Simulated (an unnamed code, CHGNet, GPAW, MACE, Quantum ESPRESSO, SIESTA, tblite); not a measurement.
# Running RbB5H5 (P2_1/c) (88 atoms) with tblite

How near does tblite come to plane waves for RbB5H5 (P2_1/c) (88 atoms)?

Method: the method is named at each step, in tblite 0.8.0.

### 1. The starting structure

The cell holds 88 atoms: 8 Rb, 40 B and 40 H. Cell: a = 7.042 Å, b = 11.369 Å, c = 14.504 Å, α = 90.0°, β = 114.8°, γ = 90.0°. It derives from RbB5H5 (P2_1/c), repeated 1×1×1. RbB5H5, space group P2_1/c, structure from the Crystallography Open Database, 1 x 1 x 1 conventional cells; every coordinate displaced by a Gaussian of 0.02 Å; bonds to H set to neutron lengths (C-H 1.089, N-H 1.015, O-H 0.983, B-H 1.19 Å) where the listed ones are shorter. Then every atom was moved at random, 0.03 Å r.m.s. a Cartesian component (hydrogen 0.6 of that).

The yardstick, on the same geometry:

| Quantity | Value |
| --- | --- |
| method | Kohn-Sham DFT, PBE, PAW, plane waves (unnamed code); cutoff 420 eV, Γ point, fermi-dirac smearing of 0.05 eV; PAW set soft_2 |
| r.m.s. force component | 2.037 eV/Å |
| longest force | 13.65 eV/Å |
| pressure | 2.287 GPa |
| gap (highest filled to lowest empty level) | 3.174 eV |
| SCF cycles | 9 |
| time | 14 s on 4 threads of Arm Neoverse N1, shared host |
| CPU time | 52 s |

### 2. GFN1-xTB

Method: GFN1-xTB tight binding, diagonalisation.

Contents of run.py:

```python
import numpy as np
from ase.io import read
from tblite.ase import TBLite

atoms = read("structure.xyz")
atoms.calc = TBLite(method="GFN1-xTB", electronic_temperature=580, accuracy=1.0, max_iterations=250, mixer_damping=0.1, verbosity=1)
energy = atoms.get_potential_energy()
forces = atoms.get_forces()
print(f"energy {energy:.6f} eV")
print("forces (eV/A)")
for i, (a, f) in enumerate(zip(atoms, forces)):
    print(f"{i:4d} {a.symbol:2s} {f[0]:10.5f} {f[1]:10.5f} {f[2]:10.5f}")
stress = -atoms.get_stress(voigt=False) * 160.21766
print("stress (GPa, compression positive)")
for row in stress:
    print(" ".join(f"{x:10.4f}" for x in row))
print("charges (e)")
print(np.array2string(atoms.get_charges(), precision=4, suppress_small=True, max_line_width=110, threshold=100000))
```

Contents of structure.xyz:

```xyz
88
Lattice="7.04230 0.00000 0.00000 0.00000 11.36880 0.00000 -6.08516 0.00000 13.16563" Properties=species:S:1:pos:R:3 pbc="T T T"
Rb -1.28826 0.39302 4.34439
Rb 5.29944 6.13233 2.22170
Rb 2.23583 11.02603 8.79332
Rb -4.27387 5.31707 10.90878
Rb 1.91693 9.79831 0.74702
Rb 2.07625 4.13131 5.81552
Rb -0.98342 1.57958 12.43639
Rb -1.10359 7.24374 7.32233
B -1.31455 0.94645 8.08896
B -0.75466 6.63813 11.67159
B 2.30105 10.45395 5.14631
B 1.73870 4.78513 1.47179
B -0.69211 2.36346 9.47570
B -1.40866 7.97919 10.26142
B 1.68995 9.01250 3.65491
B 2.33697 3.30366 2.97464
B -2.39133 1.77080 9.05940
B 0.34884 7.41018 10.78384
B 3.40826 9.57207 4.14494
B 0.57854 3.92212 2.46645
B -0.56579 2.12506 6.81743
B -1.49936 7.74772 12.89244
B 1.47969 9.24511 6.38309
B 2.52154 3.58299 0.23303
B -0.25816 3.49147 8.16230
B -1.86422 9.18031 11.58273
B 1.24075 7.78717 5.02124
B 2.80889 2.18542 1.55183
B -2.39953 1.89404 6.97541
B 0.25176 7.63222 12.73722
B 3.35672 9.42985 6.11254
B 0.71053 3.74454 0.47317
B 0.35121 1.81787 8.32213
B -2.38786 7.40325 11.51242
B 0.59730 9.58617 4.88656
B 3.40875 3.88506 1.68546
B -1.45423 3.61619 9.07375
B -0.65849 9.25670 10.66561
B 2.37691 7.73090 4.15270
B 1.61220 2.05025 2.53228
B -3.24331 3.04968 7.90188
B 1.12388 8.68849 11.82958
B 4.10114 8.29024 5.16962
B -0.17780 2.55207 1.25850
B -1.77128 3.68281 7.07034
B -0.31909 9.36050 12.59477
B 2.71792 7.62108 6.08055
B 1.31879 2.04900 0.52860
H -0.51682 2.03899 10.65468
H -1.54694 7.70998 9.08771
H 1.51382 9.31650 2.49252
H 2.55068 3.66576 4.06212
H 4.05771 1.23954 6.16481
H -0.09629 6.94736 0.42880
H -3.13050 10.14086 6.96014
H 0.98522 4.43054 12.73630
[... 28 atom lines left out ...]
H 2.76150 3.52456 7.80669
H -4.81210 9.19861 11.91924
H -1.79333 7.84220 5.34801
H 5.80989 2.12119 1.27377
```

Run with:

```sh
> OMP_NUM_THREADS=1 python run.py > output.txt
```

Log:

```text
------------------------------------------------------------
  cycle        total energy    energy error   density error
------------------------------------------------------------
      1     -79.32246944952  -8.0352032E+01   7.6234646E-01
      2     -77.27382604643   2.0486434E+00   6.7954897E-01
      3      263.5676572789   3.4084148E+02   8.7358275E-01
      4     -67.68987502708  -3.3125753E+02   1.4078887E-01
      5     -80.58787694743  -1.2898002E+01   3.1467675E-02
      6     -71.89557730697   8.6922996E+00   1.1114701E-01
      7     -80.87570774652  -8.9801304E+00   1.1750416E-02
      8     -80.94049845348  -6.4790707E-02   5.9188586E-03
      9     -80.95767226544  -1.7173812E-02   1.0402943E-03
     10     -80.95684964457   8.2262087E-04   1.3560964E-03
     11     -80.95761605525  -7.6641069E-04   8.0786498E-04
     12     -80.95799537889  -3.7932364E-04   3.1831464E-04
     13     -80.95804392990  -4.8551006E-05   1.7048783E-04
     14     -80.95806234731  -1.8417412E-05   4.9175713E-05
     15     -80.95806305409  -7.0677569E-07   2.8792426E-05
     16     -80.95806313850  -8.4409436E-08   2.6137542E-05
     17     -80.95806356415  -4.2565397E-07   9.7175081E-06
------------------------------------------------------------
energy -2202.981119 eV
forces (eV/A)
   0 Rb   -0.23433    0.61431   -0.26967
   1 Rb    0.17632    0.50204    0.27652
   2 Rb    0.44385   -1.09017    0.34947
   3 Rb   -0.49923   -1.12558   -0.39237
   4 Rb    0.62750    0.49309   -1.35860
   5 Rb   -0.67378    0.46875    1.20735
   6 Rb   -0.65635   -0.39348    0.89854
   7 Rb    0.59919   -0.40867   -1.16294
   8 B     1.49844   -0.48824   -0.19206
   9 B    -2.03246   -2.98875   -0.11078
  10 B    -1.53759   -0.84786   -0.34565
  11 B     0.93148   -1.41101    0.74400
  12 B     1.66122   -4.75251    3.12174
  13 B    -1.41630   -3.77242   -1.62771
  14 B    -2.00242    4.63413   -0.83967
  15 B     1.68142    4.48182   -0.06609
  16 B    -1.50126    1.81984   -1.87573
  17 B     1.66141    2.30179    0.30580
  18 B     0.04012   -1.35041    1.59200
  19 B     0.87677   -2.10136   -2.67512
  20 B    -0.63642    0.78820    1.20459
  21 B    -0.23591    1.54230    0.28197
  22 B     0.70213   -0.92212   -2.55220
  23 B    -0.47902   -0.69203    1.03659
[...]
80 H    -0.01400    0.09374   -0.00637
  81 H    -0.12554   -0.04498   -0.28596
  82 H     0.07628   -1.24037    0.94943
  83 H     0.32969   -0.39439   -0.26376
  84 H    -0.86410    0.35828    0.36545
  85 H    -0.62379   -0.37992   -0.40596
  86 H    -0.85254    0.29067   -0.64512
  87 H    -0.86770   -0.41223    0.12535
stress (GPa, compression positive)
    1.2944    -0.2547    -2.4356
   -0.2547     0.7258     0.1910
   -2.4356     0.1910     1.0451
charges (e)
[ 0.636   0.6345  0.6337  0.6352  0.6217  0.6317  0.6205  0.6288 -0.0002  0.0305  0.0087 -0.002   0.0379
  0.0228  0.0052  0.009   0.0002 -0.0029  0.0056 -0.0236  0.0072  0.0234 -0.0017  0.0284  0.0438  0.0277
  0.029   0.0418  0.0242  0.0437  0.0252  0.0377 -0.105  -0.104  -0.1209 -0.1207  0.0409  0.0405  0.0622
  0.0294 -0.1366 -0.113  -0.1231 -0.119  -0.0209 -0.0187 -0.0134 -0.0157 -0.1302 -0.1255 -0.1253 -0.1143
 -0.1005 -0.117  -0.1138 -0.1273 -0.1109 -0.1115 -0.1082 -0.0998 -0.1139 -0.1183 -0.1052 -0.1127 -0.1331
 -0.1426 -0.1504 -0.1266 -0.119  -0.1302 -0.1077 -0.1048 -0.1284 -0.1115 -0.1108 -0.1235 -0.1047 -0.1158
 -0.0924 -0.1019 -0.1236 -0.1283 -0.1089 -0.1273 -0.091  -0.1046 -0.1163 -0.0876]
```

Banners, paths, timers and routine set-up lines are dropped from the logs unmarked, and long logs keep their key lines alone; longer cuts are marked.

Numbers from this run, and their distance from the reference:

```yaml
r_m_s_force_component: 1.797 eV/Å
r_m_s_difference_of_force_components: 635.9 meV/Å
longest_difference_of_force_vectors: 2231 meV/Å
force_difference_over_r_m_s_force: 31.22 %
slope_of_forces_against_the_reference_s: 0.8403
correlation_of_force_components: 0.9526
pressure: 1.022 GPa
pressure_difference: -1.266 GPa
```

Length of the force difference by element (eV/Å):

```
element  atoms  mean  most
      B     40   1.2   2.2
      H     40  0.64   1.7
     Rb      8   1.1   1.6
```

The surroundings of B41, whose charge lies farthest from its element's mean, nearest first, numbered as they follow in the input and with coordinates relative to it.

```
atom      x      y      z  distance (Å)  Mulliken charge (e)     Fx     Fy  Fz (eV/Å)
 B41   0.00   0.00   0.00          0.00                -0.14   4.06  -0.66       0.28
 H85  -1.04   0.47  -0.10          1.14                -0.09  -0.86   0.36       0.37
 B29   0.84  -1.16  -0.93          1.70                 0.02   0.16   0.12       0.62
 B45   1.47   0.63  -0.83          1.81                -0.02  -0.53  -1.10       1.40
 B17   0.85  -1.28   1.16          1.92                 0.00  -1.50   1.82      -1.88
 B37   1.79   0.57   1.17          2.21                 0.04  -8.66   4.38       1.35
 H53   0.26  -1.81  -1.74          2.52                -0.10   0.03  -0.01      -0.25
 H57  -0.02  -1.81   1.79          2.55                -0.11   0.25  -0.02       0.58
 H65   1.17   1.46   1.86          2.64                -0.13   0.82  -0.64      -0.59
 H81   1.54   1.54  -1.62          2.71                -0.12  -0.01   0.09      -0.01
```

Atoms are counted from 1 here, from 0 in the log.

Forces lie 31 % from the reference's.

### 3. Outcome

```json
{"force difference from the reference": "tblite GFN1-xTB, 31 %"}
```

Tight binding differs by 31 % (tblite GFN1-xTB); it is another model, with fitted parameters of its own, and the xTB methods hold dispersion. Periodic xTB results under one method name differ between programs and library versions. The published positions, changed by the recipe (random displacements or longer bonds to H), lie far from the minimum at this level of theory. The reference's pressure of 2.3 GPa belongs to a cell and atoms that aren't relaxed at this level. The electronic-structure runs sample only Γ, in a cell whose shortest periodic width is 6 Å.

[Also dropped from logs without a mark: logging warnings of Python, and SIESTA's first energy breakdown and zero terms.]

[Logs are printed without paths, hosts, clocks, repeated set-up lines and the standing remarks that a program may print on its own settings, such as how far it seeks lower states.]

[Hosts, paths, dates, database ids (printed as entryN), source tags and the programs' standing remarks are cut or masked in the printed files.]

[This study's Quantum ESPRESSO runs used version 7.5.]
